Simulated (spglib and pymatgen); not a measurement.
GeF₂: a form to analyse

```cif
data_F8Ge4
_chemical_formula_sum 'Ge4 F8'
_space_group_name_H-M_alt 'Pnma'
_space_group_IT_number 62
_space_group_name_Hall '-P 2ac 2n'
_cell_length_a 8.29763
_cell_length_b 5.25703
_cell_length_c 4.34386
_cell_angle_alpha 90.000
_cell_angle_beta 90.000
_cell_angle_gamma 90.000
loop_
_atom_site_label
_atom_site_type_symbol
_atom_site_symmetry_multiplicity
_atom_site_Wyckoff_symbol
_atom_site_fract_x
_atom_site_fract_y
_atom_site_fract_z
_atom_site_occupancy
Ge1 Ge 4 c 0.11326 0.25000 0.25679 1
F1 F 4 c 0.22132 0.75000 0.47952 1
F2 F 4 a 0.00000 0.00000 0.00000 1
```

Problem. Which lines does a powder of this crystal give with Mo Kα radiation (λ = 0.71073 Å)?

Solution. Simulated powder pattern, Mo Kα, λ = 0.71073 Å (kinematic, ideal powder, no thermal factors, no anomalous dispersion; the 30 strongest lines at most, above 1 %, up to 2θ = 45°):

```csv
2θ (°),d (Å),I/Imax (%),hkl
10.60,3.848,5.8,(101)
12.18,3.349,100,(011)
12.53,3.257,80,(210)
13.14,3.105,10,(111)
13.60,3.000,82,(201)
15.54,2.629,29,(020)
17.52,2.333,7.2,(301)
18.85,2.171,7.6,(121)
20.71,1.977,54,(221)
22.68,1.807,47,(212)
23.25,1.763,37,(411)
24.51,1.674,17,(022)
25.21,1.628,16,(420)
25.26,1.625,14,(031)
25.43,1.614,12,(230)
26.46,1.553,8.5,(222)
27.41,1.500,21,(402)
29.50,1.396,11,(013)
30.13,1.367,8.0,(203)
30.82,1.337,9.6,(610)
31.29,1.318,6.0,(601)
31.38,1.314,7.6,(040)
31.66,1.303,12,(422)
31.84,1.296,16,(232)
32.26,1.279,13,(431)
34.08,1.213,11,(223)
34.34,1.204,11,(241)
35.12,1.178,8.2,(621)
35.74,1.158,7.9,(413)
42.14,0.989,8.5,(442)
```

The structure is the DFT-relaxed one (GGA, GGA+U or r2SCAN) of Materials Project entry mp-1095292. By spglib and pymatgen, symprec 0.01 Å.
